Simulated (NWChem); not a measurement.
System: C$_{2}$H$_{5}$AlO$_{2}$; SMILES [Al]([OH])([OH])[CH]=C

```xyz
10

Al    -0.0206    -0.4716     0.0000
C     -0.7980     1.2942     0.0000
C     -0.0309     2.3955     0.0000
H     -1.8866     1.4422     0.0000
H     -0.4525     3.4094     0.0000
H      1.0644     2.3373     0.0000
O      1.6787    -0.5584     0.0000
H      2.2489    -1.3261     0.0000
O     -1.0434    -1.8304     0.0000
H     -0.8165    -2.7596     0.0000
```
Atoms are numbered in this order, from 1.

All runs: NWChem. Pople sets run with spherical d functions. Coordinates come from a PBE0/def2-SVP optimisation. Total energies compare along this basis series because the functional is fixed.

```csv
level,basis functions,energy (Ha),highest occupied level (eV),orbital gap (eV),dipole (D)
Hartree-Fock/STO-3G,34,-464.4382,-8.00,16.16,1.91
Hartree-Fock/3-21G,59,-467.8024,-9.98,13.03,2.50
Hartree-Fock/6-31G*,84,-470.3539,-9.93,12.85,2.04
Hartree-Fock/6-31+G*,104,-470.3704,-10.10,11.17,2.07
Hartree-Fock/6-311G**,128,-470.4526,-10.05,12.51,2.06
Hartree-Fock/6-311++G**,153,-470.4625,-10.14,11.03,1.96
```
